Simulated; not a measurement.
Output of an unnamed-code run (abridged):

```
WARN the atoms were moved onto the symmetric positions of the space group found under crystal.symmetry.tolerance 1.0e-5 (fractional …
WARN basis.ecutwfc = 420 eV, the default
WARN dft: RAYON_NUM_THREADS=1 ignored (pool sized by the plan → 1); use --threads N
Pseudopotentials: kind: paw
Pseudopotential: Te, paw, valence charge 16
Pseudopotential: Pd, paw, valence charge 18
Crystal: 8 atoms, lattice volume = 302.233 Å³
Basis set: ecut = 420 eV, 5833 PW (Γ), exchange–correlation on 60×60×270 points (8 copies of the dense FFT grid, shifted against one another)
Bands: 82, of which v1, the nominal top of the filled ones, is band 68 counted from 1 (67 counted from 0)
Symmetry: 6 space group operations
Space group: P3m1 (ITA 156), of the structure as read, at distance tolerance 6.7e-5 Å
k-points: 12 of 81 (time reversal used)
Initial density: superposition of atomic densities (neutral atoms: chi_scale 0, normalization atom), corrected by the library's trained network
Initial wavefunctions: pseudopotential atomic-orbital guess
Eigensolver: davidson
Functional: x = pbe(κ = 0.804, μ = 0.2195149727645171), c = pbe(β = 0.06672455060314922)
SCF iter   1: F=—  HF=-55812.495728 eV  |F-HF|=—  |Δ(HF+E_count)|=         —  Δρ=4.02e-3  dr2=7.25e-1  ethr=1.77e-3  ⟨swp⟩=8.4  Hψ=4139  notcnv=0
all-band conjugate gradients solve this SCF's bands
preconditioner: auto → LDOS
SCF iter   2: F=—  HF=-55812.487094 eV  |F-HF|=—  |Δ(HF+E_count)|=   8.63e-3  S|Δr|=    0.00e0  Δρ=1.36e-3  dr2=9.78e-3  ethr=5.33e-4  ⟨swp⟩=1.0  Hψ=1140  notcnv=0  defer=3
SCF iter   3: F=—  HF=-55812.487911 eV  |F-HF|=—  |Δ(HF+E_count)|=   8.18e-4  S|Δr|=    0.00e0  Δρ=8.36e-4  dr2=4.44e-3  ethr=7.19e-6  ⟨swp⟩=2.0  Hψ=1520  notcnv=0  defer=3
SCF iter   4: F=—  HF=-55812.487316 eV  |F-HF|=—  |Δ(HF+E_count)|=   5.96e-4  S|Δr|=    0.00e0  Δρ=1.72e-4  dr2=1.26e-4  ethr=3.26e-6  ⟨swp⟩=2.0  Hψ=1496  notcnv=0  defer=3
SCF iter   5: F=—  HF=-55812.487312 eV  |F-HF|=—  |Δ(HF+E_count)|=   3.04e-6  S|Δr|=    0.00e0  Δρ=3.86e-5  dr2=8.92e-6  ethr=9.27e-8  ⟨swp⟩=2.1  Hψ=1565  notcnv=0  defer=3
SCF iter   6: F=—  HF=-55812.487063 eV  |F-HF|=—  |Δ(HF+E_count)|=   2.50e-4  S|Δr|=    0.00e0  Δρ=1.45e-5  dr2=7.60e-7  ethr=6.56e-9  ⟨swp⟩=2.0  Hψ=1412  notcnv=0  defer=3
SCF iter   7: F=-55812.487063 eV  HF=-55812.487063 eV  |F-HF|=7.81e-8  |Δ(HF+E_count)|=   4.63e-8  S|Δr|=    0.00e0  Δρ=4.72e-6  dr2=9.07e-8  ethr=7.35e-11  ⟨swp⟩=13.2  Hψ=4476  notcnv=0
SCF 1 converged in 7 iterations: F = -55812.487063 eV  dr2 = 9.07e-8
SCF converged after 7 iterations
Stability not checked (fill_not_monotonic)
Free energy (F): -55812.487063 eV
Harris-Foulkes:  -55812.487063 eV  (|F-HF|=7.81e-8)
Internal energy: -55812.459377 eV  (E = F + TS)
E sigma→0 (E₀):  -55812.477834 eV
Entropy (-TS):   -0.027686 eV (-3.461 meV/atom)
Fermi energy:    6.279873 eV
--- Per-component energies (eV) ---
  E_band       = -2771.769038
  E_kinetic    = 2777.710721
  E_local      = -81463.033992  (includes V_loc(G=0)·N_el)
  E_nonlocal   = -367.956276
  E_hartree    = 40192.531815
  E_xc         = -1168.569953
  E_vxc        = -1258.561200  (∫ρ·V_xc dr)
  E_paw        = -33655.338077  (= ΣΔE_a)
  E_vpaw       = -2844.992708  (= ΣTr[D̂ρ^β])
  E_aug_tail   = 0.000112  (compensation charges beyond the density's cutoff)
  E_ewald      = 17872.196273
  E_smearing   = -0.027686  (= −TS)
  E_closure    = -0.000000  (closes the sum)
  Σ components = -55812.487063   (vs F -55812.487063, Δ=0.00e0)
--- Forces (eV/Å), atoms counted from 1 ---
  atom   1  Te     0.00000000     0.00000000     0.72386091
  atom   2  Te    -0.00000000    -0.00000000    -0.32183311
  atom   3  Te    -0.00000000     0.00000000     0.05187568
  atom   4  Te     0.00000000     0.00000000     1.07755550
  atom   5  Pd     0.00000000     0.00000000     0.02480829
  atom   6  Pd    -0.00000000    -0.00000000    -0.49394888
  atom   7  Pd    -0.00000000    -0.00000000    -0.98831710
  atom   8  Pd     0.00000000    -0.00000000    -0.07404213
  max |Σ_I F_I| component: 4.08e-5 eV/Å
--- Stress (GPa, compression-positive) ---
       -1.409091      -0.000000      -0.000000
       -0.000000      -1.409091      -0.000000
       -0.000000      -0.000000      -1.291837
  P = ⅓ Tr σ = -1.3700 GPa (-13.700 kbar)
  The stress holds the Pulay correction. Without it, at fixed plane waves, as pw.x and ABINIT print it: P = -1.3973 GPa
--- Band table (eV; the first three rows and the last of 12) ---
  k-point 0: bands = ["-78.4205", "-78.2590", "-78.2526", "-77.1983", "-44.1695", "-44.1695", "-44.1279", "-44.0280", "-44.0280", "-44.0205", "-44.0205", "-44.0149", "-43.9535", "-43.0082", "-43.0082", "-42.9265", "-31.2820", "-31.2777", "-31.2777", [...]
  k-point 1: bands = ["-78.4205", "-78.2590", "-78.2526", "-77.1983", "-44.1697", "-44.1695", "-44.1279", "-44.0282", "-44.0280", "-44.0207", "-44.0206", "-44.0148", "-43.9535", "-43.0084", "-43.0082", "-42.9265", "-31.2819", "-31.2778", "-31.2777", [...]
  k-point 2: bands = ["-78.4205", "-78.2590", "-78.2526", "-77.1982", "-44.1702", "-44.1697", "-44.1279", "-44.0287", "-44.0281", "-44.0212", "-44.0207", "-44.0148", "-43.9535", "-43.0088", "-43.0084", "-42.9265", "-31.2816", "-31.2779", "-31.2777", [...]
  k-point 11: bands = ["-78.4204", "-78.2590", "-78.2526", "-77.1982", "-44.1707", "-44.1707", "-44.1278", "-44.0293", "-44.0291", "-44.0218", "-44.0217", "-44.0147", "-43.9535", "-43.0093", "-43.0093", "-42.9264", "-31.2808", "-31.2783", [...]
```

The structure:

```
CELL_PARAMETERS angstrom
      4.16162     0.00000     0.00000
     -2.08081     3.60407     0.00000
      0.00000     0.00000    20.15050
ATOMIC_POSITIONS crystal
  Te 0.33333 0.66667 0.24813
  Te 0.66667 0.33333 0.39205
  Te 0.33333 0.66667 0.53598
  Te 0.66667 0.33333 0.67990
  Pd 0.00000 0.00000 0.46402
  Pd 0.00000 0.00000 0.32010
  Pd 0.00000 0.00000 0.75187
  Pd 0.00000 0.00000 0.60794
```

Question: Write an input that gives this output.

Answer: Other spellings and defaults could give the same log, and not every line can be read from it. The input that was run (DFT, PBE, plane waves, default PAW files):

Input for the unnamed code:
```yaml
# PdTe
crystal:
  lattice:
    - [4.161623, 0.000000, 0.000000]
    - [-2.080811, 3.604071, 0.000000]
    - [0.000000, 0.000000, 20.150500]
  atoms:
    - { symbol: Te, position: [0.333333, 0.666667, 0.248133] }
    - { symbol: Te, position: [0.666667, 0.333333, 0.392055] }
    - { symbol: Te, position: [0.333333, 0.666667, 0.535982] }
    - { symbol: Te, position: [0.666667, 0.333333, 0.679904] }
    - { symbol: Pd, position: [0.000000, 0.000000, 0.464018] }
    - { symbol: Pd, position: [0.000000, 0.000000, 0.320096] }
    - { symbol: Pd, position: [0.000000, 0.000000, 0.751867] }
    - { symbol: Pd, position: [0.000000, 0.000000, 0.607940] }
kpoints:
  mp_grid: { grid: [9, 9, 1] }
hamiltonian:
  xc: pbe
  pseudopotentials: { kind: paw }
scf:
  occupations: { method: cold, width: 0.02 Ry }
output:
  forces: true
  eigenvalues: true
  stress: true
```

The starting cell was generated: these elements placed on a structure prototype, without a prior relaxation; it need not be a known phase or ordering of this composition. The slab is cut from that crystal, and its faces are unrelaxed. Spin-orbit coupling is off. Spin polarisation is off. The two faces of this cut differ, and no dipole correction was used. Forces in this geometry exceed 1 eV/Å.

The unnamed code is a first-principles code.
